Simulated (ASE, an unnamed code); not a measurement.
# Relaxing random fluorite-type alloy of CaF2 and CdF2 (96 atoms)

Wanted: the relaxed structure of random fluorite-type alloy of CaF2 and CdF2 (96 atoms) and its electronic structure.

Main program and level: unnamed code; Kohn-Sham DFT, RPBE, PAW (set soft_2), plane waves.

## Step 1: The structure

The cell holds 96 atoms: 16 Ca, 64 F and 16 Cd. Cell: a = 10.853 Å, b = 10.853 Å, c = 10.853 Å, α = 90.0°, β = 90.0°, γ = 90.0°. It derives from CaF2 (fluorite-type) and CdF2, repeated 2×2×2. Fluorite-type CaF2, 2 x 2 x 2 conventional cells, 16 of 32 Ca sites given to Cd at random (x = 0.500), lattice by Vegard's rule (a = 5.426 Å); every coordinate displaced by a Gaussian of 0.09 Å.

What the set-up can't give: The host structure and its lattice constant were typed by rule, without a check against the phase diagram. Sampling is at Γ alone, for a cell whose shortest periodic width is 11 Å.

## Step 2: Single point at the start

A single point comes first, to see the forces before anything moves.

The input, input.yaml:

```yaml
crystal:
  lattice:
    - [10.853, 0.0, 0.0]
    - [0.0, 10.853, 0.0]
    - [0.0, 0.0, 10.853]
  atoms:
    - { symbol: Ca, position: [0.99782, 0.99577, 0.99433] }
    - { symbol: F, position: [0.12147, 0.12204, 0.12147] }
    - { symbol: F, position: [0.36888, 0.37627, 0.37204] }
    - { symbol: Ca, position: [0.99103, 0.24031, 0.23874] }
    - { symbol: F, position: [0.14024, 0.37775, 0.3803] }
    - { symbol: F, position: [0.36471, 0.1243, 0.14677] }
    - { symbol: Ca, position: [0.25046, 0.00271, 0.24393] }
    - { symbol: F, position: [0.39046, 0.12812, 0.36243] }
    - { symbol: F, position: [0.1203, 0.38622, 0.12993] }
    - { symbol: Ca, position: [0.25601, 0.24725, 0.98738] }
    - { symbol: F, position: [0.36765, 0.36025, 0.12772] }
    - { symbol: F, position: [0.11479, 0.11487, 0.37953] }
    - { symbol: Ca, position: [0.00579, 0.01059, 0.50083] }
    - { symbol: F, position: [0.13188, 0.12791, 0.62749] }
    - { symbol: F, position: [0.3618, 0.36517, 0.88161] }
    - { symbol: Cd, position: [0.0069, 0.24079, 0.76364] }
    - { symbol: F, position: [0.11572, 0.36647, 0.87479] }
    - { symbol: F, position: [0.37135, 0.11473, 0.62486] }
    - { symbol: Ca, position: [0.24949, 0.01207, 0.75577] }
    - { symbol: F, position: [0.37977, 0.11985, 0.87973] }
    - { symbol: F, position: [0.13231, 0.37534, 0.62427] }
    - { symbol: Cd, position: [0.24366, 0.25467, 0.50404] }
    - { symbol: F, position: [0.36788, 0.37835, 0.62572] }
    - { symbol: F, position: [0.12786, 0.11569, 0.88746] }
    - { symbol: Ca, position: [0.99983, 0.50107, 0.99978] }
    - { symbol: F, position: [0.13429, 0.62656, 0.12432] }
    - { symbol: F, position: [0.36598, 0.87568, 0.38026] }
    - { symbol: Ca, position: [0.00974, 0.74148, 0.26112] }
    - { symbol: F, position: [0.12276, 0.87317, 0.35764] }
    - { symbol: F, position: [0.36545, 0.61163, 0.12314] }
    - { symbol: Cd, position: [0.24468, 0.50502, 0.24593] }
    - { symbol: F, position: [0.36751, 0.6288, 0.37721] }
    - { symbol: F, position: [0.12422, 0.88936, 0.11375] }
    - { symbol: Cd, position: [0.25772, 0.75699, 0.99985] }
    - { symbol: F, position: [0.36843, 0.86654, 0.11468] }
    - { symbol: F, position: [0.11485, 0.64798, 0.36894] }
    - { symbol: Cd, position: [0.00284, 0.49252, 0.49124] }
    - { symbol: F, position: [0.13209, 0.62357, 0.61963] }
    - { symbol: F, position: [0.37563, 0.8595, 0.88018] }
    - { symbol: Cd, position: [0.99787, 0.74321, 0.75958] }
    - { symbol: F, position: [0.13082, 0.87738, 0.86089] }
    - { symbol: F, position: [0.38583, 0.63722, 0.61779] }
    - { symbol: Cd, position: [0.24977, 0.50075, 0.74194] }
    - { symbol: F, position: [0.37553, 0.63613, 0.87017] }
    - { symbol: F, position: [0.13794, 0.8834, 0.62395] }
    - { symbol: Ca, position: [0.25377, 0.75574, 0.4946] }
    - { symbol: F, position: [0.37229, 0.88187, 0.63625] }
    - { symbol: F, position: [0.11466, 0.61302, 0.87494] }
    - { symbol: Cd, position: [0.4967, 0.0066, 0.99868] }
    - { symbol: F, position: [0.62036, 0.12589, 0.12759] }
    - { symbol: F, position: [0.8714, 0.39791, 0.36867] }
    - { symbol: Ca, position: [0.49964, 0.24057, 0.2528] }
    - { symbol: F, position: [0.62088, 0.36883, 0.37544] }
    - { symbol: F, position: [0.87636, 0.12554, 0.13097] }
    - { symbol: Cd, position: [0.74387, 0.99807, 0.2421] }
    - { symbol: F, position: [0.86022, 0.12214, 0.37715] }
    - { symbol: F, position: [0.6318, 0.37304, 0.12572] }
    - { symbol: Cd, position: [0.74971, 0.23651, 0.99845] }
    - { symbol: F, position: [0.87485, 0.36175, 0.11665] }
    - { symbol: F, position: [0.61235, 0.12313, 0.36812] }
    - { symbol: Cd, position: [0.49616, 0.99811, 0.50351] }
    - { symbol: F, position: [0.61598, 0.10336, 0.6374] }
    - { symbol: F, position: [0.87811, 0.36115, 0.89016] }
    - { symbol: Ca, position: [0.50775, 0.23954, 0.73413] }
    - { symbol: F, position: [0.63762, 0.36719, 0.87617] }
    - { symbol: F, position: [0.87735, 0.12511, 0.62401] }
    - { symbol: Cd, position: [0.74701, 0.9973, 0.74834] }
    - { symbol: F, position: [0.87415, 0.13203, 0.87109] }
    - { symbol: F, position: [0.61041, 0.36492, 0.63057] }
    - { symbol: Ca, position: [0.74847, 0.26025, 0.48445] }
    - { symbol: F, position: [0.88717, 0.35925, 0.62495] }
    - { symbol: F, position: [0.62557, 0.12224, 0.86555] }
    - { symbol: Cd, position: [0.50324, 0.50059, 0.99204] }
    - { symbol: F, position: [0.62596, 0.60873, 0.14389] }
    - { symbol: F, position: [0.86588, 0.86134, 0.37675] }
    - { symbol: Ca, position: [0.50158, 0.74964, 0.24236] }
    - { symbol: F, position: [0.64166, 0.88363, 0.38458] }
    - { symbol: F, position: [0.8669, 0.62232, 0.13267] }
    [... 12 atom lines left out ...]
    - { symbol: Ca, position: [0.75947, 0.505, 0.75305] }
    - { symbol: F, position: [0.86932, 0.62684, 0.88034] }
    - { symbol: F, position: [0.62566, 0.8856, 0.61246] }
    - { symbol: Ca, position: [0.75457, 0.75079, 0.49061] }
    - { symbol: F, position: [0.87036, 0.87526, 0.62239] }
    - { symbol: F, position: [0.62962, 0.61924, 0.87473] }
kpoints:
  mp_grid: { grid: [1, 1, 1] }
hamiltonian:
  xc: rpbe
scf:
  occupations: { method: fixed }
output:
  forces: true
  stress: true
  populations: true
  dos:
    method: { smearing: { sigma: 0.1 } }
    de: 0.1
    projected: { site_lists: { Ca: [Ca], Cd: [Cd], F: [F] } }
  eigenvalues: true
```

Run with:

```console
$ dft run input.yaml --threads 4 --pin off --max-ram 8192MiB --backend cpu --events-out ev --progress --plain --runs-dir out
```

Numbers of over 12 decimals in the logs are rounded to 6 here.

Log:

```text
Engine: dft, aarch64-unknown-linux-gnu
Pseudopotentials: kind: paw
Pseudopotential: Ca, paw, valence charge 10, recommended cutoff 420 eV (normal), Ca.paw
Pseudopotential: F, paw, valence charge 7, recommended cutoff 420 eV (normal), F.paw
Pseudopotential: Cd, paw, valence charge 20, recommended cutoff 420 eV (normal), Cd.paw
[... 5 lines on functional and potentials left out ...]
Crystal: 96 atoms, lattice volume = 1278.349 Å³
Basis set: ecut = 420 eV, 24885 PW (Γ), exchange–correlation on 150×150×150 points (8 copies of the dense FFT grid, shifted against one another)
Bands: 560, of which v1, the nominal top of the filled ones, is band 464 counted from 1 (463 counted from 0)
Symmetry: 1 space group operations
Space group: P1 (ITA 1), of the structure as read, at distance tolerance 1.1e-4 Å
k-points: 1
[... 10 lines on functional and potentials left out ...]
Initial density: superposition of atomic densities (neutral atoms: chi_scale 0, normalization atom), corrected by the library's trained network
Initial wavefunctions: pseudopotential atomic-orbital guess
Functional: x = rpbe, c = pbe(β = 0.066725)
SCF iter   1: F=—  HF=-213312.409412 eV  |F-HF|=—  |Δ(HF+E_count)|=         —  Δρ=6.77e-3  dr2=4.98e-1  ethr=1.77e-3  ⟨swp⟩=5.0  Hψ=1748  notcnv=0  defer=94
preconditioner: auto → Resta (q_TF=auto, 2.586 Å⁻¹)  ε∞=4.0  [insulator: Δε(μ)=3.817 eV  Ē_g=16.595 eV  n_scr=364 (ndim 8)  ℏωp=28.8 eV  f_vac=0.131  ε∞_Penn≈4.0]
SCF iter   2: F=—  HF=-213312.297603 eV  |F-HF|=—  |Δ(HF+E_count)|=   1.12e-1  Δρ=2.49e-3  dr2=4.18e-2  ethr=5.36e-5  ⟨swp⟩=2.0  Hψ=918  notcnv=0  defer=94
SCF iter   3: F=—  HF=-213312.299870 eV  |F-HF|=—  |Δ(HF+E_count)|=   2.27e-3  Δρ=1.13e-3  dr2=1.42e-2  ethr=4.50e-6  ⟨swp⟩=3.0  Hψ=745  notcnv=0  defer=94
SCF iter   4: F=—  HF=-213312.302800 eV  |F-HF|=—  |Δ(HF+E_count)|=   2.93e-3  Δρ=2.47e-4  dr2=9.25e-4  ethr=1.53e-6  ⟨swp⟩=2.0  Hψ=665  notcnv=0  defer=94
SCF iter   5: F=—  HF=-213312.303744 eV  |F-HF|=—  |Δ(HF+E_count)|=   9.44e-4  Δρ=1.10e-4  dr2=1.55e-4  ethr=9.97e-8  ⟨swp⟩=2.0  Hψ=745  notcnv=0  defer=94
SCF iter   6: F=—  HF=-213312.304269 eV  |F-HF|=—  |Δ(HF+E_count)|=   5.25e-4  Δρ=7.06e-5  dr2=3.99e-5  ethr=1.67e-8  ⟨swp⟩=2.0  Hψ=857  notcnv=0  defer=93
SCF iter   7: F=—  HF=-213312.300331 eV  |F-HF|=—  |Δ(HF+E_count)|=   3.94e-3  Δρ=2.31e-5  dr2=4.00e-6  ethr=4.30e-9  ⟨swp⟩=2.0  Hψ=954  notcnv=0  defer=89
SCF iter   8: F=—  HF=-213312.300347 eV  |F-HF|=—  |Δ(HF+E_count)|=   1.57e-5  Δρ=1.08e-5  dr2=8.74e-7  ethr=4.32e-10  ⟨swp⟩=2.0  Hψ=855  notcnv=0  defer=89
SCF iter   9: F=—  HF=-213312.300348 eV  |F-HF|=—  |Δ(HF+E_count)|=   1.29e-6  Δρ=3.85e-6  dr2=1.31e-7  ethr=9.42e-11  ⟨swp⟩=2.0  Hψ=855  notcnv=0  defer=90
SCF iter  10: F=-213312.300348 eV  HF=-213312.300348 eV  |F-HF|=2.13e-8  |Δ(HF+E_count)|=   2.11e-7  Δρ=1.00e-6  dr2=1.21e-8  ethr=1.08e-11  ⟨swp⟩=15.0  Hψ=2992  notcnv=0
SCF 1 converged in 10 iterations: F = -213312.300348 eV  dr2 = 1.21e-8
  greatest PAW one-centre occupation: 1.001 electrons in one spin orbital (limit 2), on the Cd atom at site 78 (counted from 0), in its partial waves of l = 1
SCF converged after 10 iterations
Free energy (F): -213312.300348 eV
Harris-Foulkes:  -213312.300348 eV  (|F-HF|=2.13e-8)
Internal energy: -213312.300348 eV  (E = F + TS)
E sigma→0 (E₀):  -213312.300348 eV
Fermi energy:    5.681425 eV
--- Per-component energies (eV) ---
  E_band       = -10800.884587
  E_kinetic    = 25903.147793
  E_local      = -104236.505781  (includes V_loc(G=0)·N_el)
  E_nonlocal   = 6220.431525
  E_hartree    = 44083.345554
  E_xc         = -10216.579912
  E_vxc        = -12895.272751  (∫ρ·V_xc dr)
  E_paw        = -92258.425719  (= ΣΔE_a)
  E_vpaw       = -13959.498684  (= ΣTr[D̂ρ^β])
  E_aug_tail   = 0.133208  (compensation charges beyond the density's cutoff)
  E_ewald      = -82803.772498
  E_core_change = -4.074519  (= ΣΔE_core)
  E_smearing   = -0.000000  (= −TS)
  E_closure    = 0.000000  (closes the sum)
  Σ components = -213312.300348   (vs F -213312.300348, Δ=0.00e0)
--- Forces (eV/Å), atoms counted from 1 ---
  atom   1  Ca     0.04395650    -0.08523003     0.39305549
  atom   2  F     -0.05724506     0.62886086     0.22836290
  atom   3  F      0.55244757    -0.03114642     0.50518764
  atom   4  Ca     0.95814955     0.88919298     0.61798460
  atom   5  F     -1.16492944     0.01639477    -0.34816654
  atom   6  F      0.71155818    -0.07219150    -2.19118296
  atom   7  Ca    -0.83386076    -0.55929466     0.78407142
  atom   8  F     -1.70807428    -0.84034823     1.90752081
  atom   9  F     -0.21269384    -0.63179961    -0.16895112
  atom  10  Ca    -1.05080869    -0.06692988     2.17261372
  atom  11  F      0.43542423     0.43081933    -0.40575856
  atom  12  F      0.76524273     1.09300059    -0.72744457
  atom  13  Ca    -1.05686713    -1.60757948     0.48101820
  atom  14  F     -0.29674436     0.23028946     0.24278189
[...]
atom  95  F      0.48058147     0.01358859     0.69572116
  atom  96  F     -0.41453110     0.24069780    -0.04096899
  max |Σ_I F_I| component: 1.06e-4 eV/Å
--- Stress (GPa, compression-positive) ---
       11.200163       0.335195      -0.272679
        0.335195      11.179979      -0.779346
       -0.272679      -0.779346      10.957877
  P = ⅓ Tr σ = 11.1127 GPa (111.127 kbar)
--- Band table (eV) ---
  k-point 0: bands = ["-94.0540", "-93.8854", "-93.6728", "-93.6533", [... 544 levels ...], "15.6998", "15.7105", "15.7491", "15.7650", "15.7976", "15.8406", "15.8819", "15.9016", "15.9611", "15.9884", "16.0015", "16.0262"]
--- Löwdin populations: 96 sites ---
  site symbol       q [e]
     0     Ca      8.2583
     1      F      7.7760
     2      F      7.7413
[...]
95      F      7.7250
  spilling = 0.005769 (of n_electrons = 928.000000)
```

Wall time 28 s (4 threads of Arm Neoverse V2, shared host); peak memory 2 GiB.

Numbers from this run:

```
free energy                                      : -213312.3003 eV
free energy per atom                             : -2222.0031 eV/atom
SCF cycles                                       : 10
pressure                                         : 11.11 GPa
r.m.s. force component                           : 0.8404 eV/Å
longest force                                    : 4.335 eV/Å
Fermi energy                                     : 5.681 eV
gap (highest filled to lowest empty level) : 3.697 eV
spilling of the projection                       : 0.005769
```

The r.m.s. force component of 0.84 eV/Å and the pressure of 11 GPa set the starting point.

Length of the force by element:

```
element  coordination  atoms  mean length of the force (eV/Å)  spread  least  most
     Ca           all     16                             1.64   0.875  0.405  4.34
     Cd           all     16                             1.37   0.504  0.861  2.42
      F           all     64                             1.15   0.683  0.200  3.97
```

## Step 3: Relaxation

With the cell held, the atoms are moved downhill towards a nearby minimum.

input.yaml, the sections that differ from step 2:

```yaml
output:
  forces: true
relax:
  f_tol: 0.05
  max_steps: 200
# crystal, kpoints, hamiltonian, scf: as in step 2
```

Log:

```text
[...]
Crystal: 96 atoms, lattice volume = 1278.349 Å³
Basis set: ecut = 420 eV, 24885 PW (Γ), exchange–correlation on 150×150×150 points (8 copies of the dense FFT grid, shifted against one another)
Bands: 560, of which v1, the nominal top of the filled ones, is band 464 counted from 1 (463 counted from 0)
Symmetry: 1 space group operations
[...]
k-points: 1
[...]
SCF iter   1: F=—  HF=-213312.409086 eV  |F-HF|=—  |Δ(HF+E_count)|=         —  Δρ=6.79e-3  dr2=5.00e-1  ethr=1.77e-3  ⟨swp⟩=5.0  Hψ=1669  notcnv=0  defer=94
[...]
SCF iter   7: F=-213312.300345 eV  HF=-213312.300335 eV  |F-HF|=1.06e-5  |Δ(HF+E_count)|=   2.01e-5  Δρ=1.73e-5  dr2=2.70e-6  ethr=4.62e-9  ⟨swp⟩=3.0  Hψ=1409  notcnv=0
SCF 1 converged in 7 iterations: F = -213312.300345 eV  dr2 = 2.70e-6
[...]
relax step   1: F+E_penalty+E_count = -213312.30034546 eV  Δ(F+E_penalty+E_count) = +0.000e0 eV  max|allowed force component| = 2.883e0 eV/Å  Δτ_max = 0.0000 Å  (7 SCF iters, dr2 threshold 6.25e-5 eV, accepted)
[...]
relax step   2: F+E_penalty+E_count = -213318.80123504 eV  Δ(F+E_penalty+E_count) = -6.501e0 eV  max|allowed force component| = 1.506e0 eV/Å  Δτ_max = 0.1949 Å  (7 SCF iters, dr2 threshold 1.00e-4 eV, accepted)
[...]
relax step   3: F+E_penalty+E_count = -213320.51976148 eV  Δ(F+E_penalty+E_count) = -1.719e0 eV  max|allowed force component| = 4.174e-2 eV/Å  Δτ_max = 0.1705 Å  (7 SCF iters, dr2 threshold 1.00e-4 eV, accepted)
[...]
relax step   4: F+E_penalty+E_count = -213320.51976936 eV  Δ(F+E_penalty+E_count) = -7.885e-6 eV  max|allowed force component| = 4.169e-2 eV/Å  Δτ_max = 0.0000 Å  (5 SCF iters, accepted)
SCF converged after 5 iterations
Free energy (F): -213320.519769 eV
[...]
Internal energy: -213320.519769 eV  (E = F + TS)
E sigma→0 (E₀):  -213320.519769 eV
Fermi energy:    5.083572 eV
[...]
--- Forces (eV/Å), atoms counted from 1 ---
  atom   1  Ca     0.01258686     0.01533836     0.02575589
  atom   2  F      0.00710986    -0.01283269    -0.00471697
  atom   3  F      0.01021651    -0.00341389    -0.00030651
  atom   4  Ca     0.00173193    -0.02084976     0.01274582
  atom   5  F     -0.00532039    -0.01177206    -0.00305923
  atom   6  F      0.00587824    -0.00239592    -0.00468444
  atom   7  Ca    -0.00227737    -0.00764213     0.01846755
  atom   8  F      0.00618560    -0.00519968    -0.00229235
  atom   9  F     -0.00161067    -0.00509040    -0.01257135
  atom  10  Ca    -0.01265563    -0.01933370     0.02061030
  atom  11  F      0.00099013     0.01892036    -0.01041599
  atom  12  F      0.00056357     0.00678189    -0.00274395
  atom  13  Ca     0.00367263     0.00795804     0.00512845
  atom  14  F     -0.01649330    -0.01643217     0.00152387
[...]
atom  95  F     -0.00709733    -0.00413961    -0.00016693
  atom  96  F      0.00290422     0.00576760    -0.00193128
  max |Σ_I F_I| component: 6.80e-5 eV/Å
--- Relaxed structure (4 steps of the walk, 4 accepted, 0 SCFs on fresh bases) ---
  F+E_penalty+E_count = -213320.51976936 eV   max|allowed force component| = 4.169e-2 eV/Å
  atoms:
    - { symbol: Ca, position: [0.999910, 0.998107, 0.999458] }
    - { symbol: F, position: [0.124169, 0.124370, 0.124609] }
    - { symbol: F, position: [0.374884, 0.374272, 0.374744] }
    - { symbol: Ca, position: [0.999365, 0.249093, 0.249391] }
[...]
- { symbol: F, position: [0.624609, 0.623400, 0.874967] }
```

Wall time 58 s (4 threads); peak memory 1.9 GiB; 3.8 min of CPU time.

Relaxation path:

```
step  energy less that of the first step (eV)  largest force component (eV/Å)
   1                                   0.0000                          2.8834
   2                                  -6.5009                          1.5064
   3                                  -8.2194                          0.0417
   4                                  -8.2194                          0.0417
```

The atoms that moved most (Å):

```
atom      dx      dy      dz  length
 F87  -0.192   0.215  -0.068   0.296
 F62   0.091   0.223  -0.142   0.280
 F36   0.098  -0.252   0.057   0.276
 F51   0.037  -0.260   0.063   0.270
  F6   0.106  -0.008  -0.241   0.263
 F74  -0.004   0.152  -0.200   0.252
 F77  -0.184  -0.112  -0.104   0.239
  F8  -0.177  -0.039   0.130   0.223
```

The relaxation changed the energy by -85.6 meV/atom, and atoms moved by 0.15 Å r.m.s., 0.30 Å at most.

(Part 1 of 2 ends here.)

[Logs are printed without paths, hosts, clocks, repeated set-up lines and the standing remarks that a program may print on its own settings, such as how far it seeks lower states.]

[Hosts, paths, dates, database ids (printed as entryN), source tags and the programs' standing remarks are cut or masked in the printed files.]
